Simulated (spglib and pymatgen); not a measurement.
# CsKNa$_{2}$Li$_{12}$(SiO$_{4}$)$_{4}$ structure problem

This cell was written in a non-standard basis with a shifted origin.

```
CELL_PARAMETERS angstrom
     -0.45880   -15.69313    -1.31802
      0.60107     7.56846     3.84091
     -7.30744    -8.25195     6.63155
ATOMIC_POSITIONS crystal
  Cs 0.73412 0.07222 0.10972
  K  0.23412 0.07222 0.10972
  Li 0.97712 0.33282 0.23852
  Li 0.49112 0.81162 0.98092
  Li 0.58892 0.29882 0.75552
  Li 0.07072 0.26242 0.75552
  Li 0.00932 0.84802 0.98092
  Li 0.87932 0.84562 0.46392
  Li 0.39752 0.88202 0.46392
  Li 0.22772 0.63942 0.32612
  Li 0.24052 0.50502 0.89332
  Li 0.45892 0.29642 0.23852
  Li 0.29692 0.34502 0.47332
  Li 0.17132 0.79942 0.74612
  Na 0.48412 0.57222 0.60972
  Na 0.98412 0.57222 0.60972
  O  0.62572 0.04322 0.40892
  O  0.01912 0.51922 0.38622
  O  0.84252 0.10122 0.81052
  O  0.70212 0.41882 0.22112
  O  0.33552 0.86442 0.99832
  O  0.97162 0.87122 0.71022
  O  0.49662 0.27322 0.50922
  O  0.76612 0.72562 0.99832
  O  0.41192 0.24002 0.81052
  O  0.48852 0.92662 0.68252
  O  0.97972 0.21782 0.53692
  O  0.44912 0.62522 0.83322
  O  0.05632 0.90442 0.40892
  O  0.86132 0.52662 0.88252
  O  0.60692 0.61782 0.33692
  O  0.13272 0.28002 0.22112
  Si 0.74162 0.65822 0.31672
  Si 0.79162 0.34422 0.47372
  Si 0.72662 0.48622 0.90272
  Si 0.67662 0.80022 0.74572
```

**Question.** Find the space group, the conventional cell and the occupied Wyckoff positions.

**Answer.** Tetragonal, point group 4/m, Pearson symbol tI72; the primitive cell holds 36 atoms. Sites, in one of the equivalent choices of origin:

Space group I4/m (No. 87); a = 11.141 Å, b = 11.141 Å, c = 6.431 Å, α = 90.00°, β = 90.00°, γ = 90.00°

```csv
atom,site,symmetry,x,y,z
K,2b,4/m..,0.0000,0.0000,0.5000
Cs,2a,4/m..,0.0000,0.0000,0.0000
Na,4d,-4..,0.0000,0.5000,0.2500
Li,8h,m..,0.0736,0.2900,0.0000
Li,16i,1,0.2415,0.1127,0.2591
Si,8h,m..,0.4215,0.2145,0.0000
O,16i,1,0.0939,0.2053,0.2847
O,8h,m..,0.1620,0.4385,0.0000
O,8h,m..,0.3272,0.1000,0.0000
```

The structure is the DFT-relaxed one (GGA, GGA+U or r2SCAN) of Materials Project entry mp-17718. (spglib and pymatgen; tolerance 0.01 Å.)
